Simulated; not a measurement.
Molecule: SiBr₃, net charge 0, doublet state. It need not be the lowest isomer of its formula. SMILES: Br[Si](Br)Br
Geometry: optimised at B3LYP-D3(BJ)/def2-TZVP.

Property: vertical ionisation energy (to the singlet state of charge +1; each state is the SCF solution reached for its spin; the molecule has degenerate orbitals, so one determinant may break the symmetry), in eV. Correlated levels leave the core frozen unless marked. Open shells are spin-unrestricted. No spin-orbit coupling. The frozen core is the preceding noble-gas configuration, with the filled d and f shells of earlier blocks. No relativistic terms. CBS marks a two-point X^-3 extrapolation of the correlation energy; Hartree-Fock from the larger set. [CCSD(T)-MP2]/basis is that difference in the basis named.

| level | program | vertical ionisation energy (eV) |
|---|---|---|
| PBE/def2-TZVPD | unnamed code | ? |
| BHLYP/def2-TZVPD | unnamed code | ? |
| RI-MP2/CBS(def2-TZVPPD,def2-QZVPPD)+[CCSD(T)-MP2]/def2-TZVPPD | unnamed code | 8.79 |

**Question.** Fill in the missing entries.

**Answer.** 
- PBE/def2-TZVPD, vertical ionisation energy (eV): 8.57
- BHLYP/def2-TZVPD, vertical ionisation energy (eV): 8.95
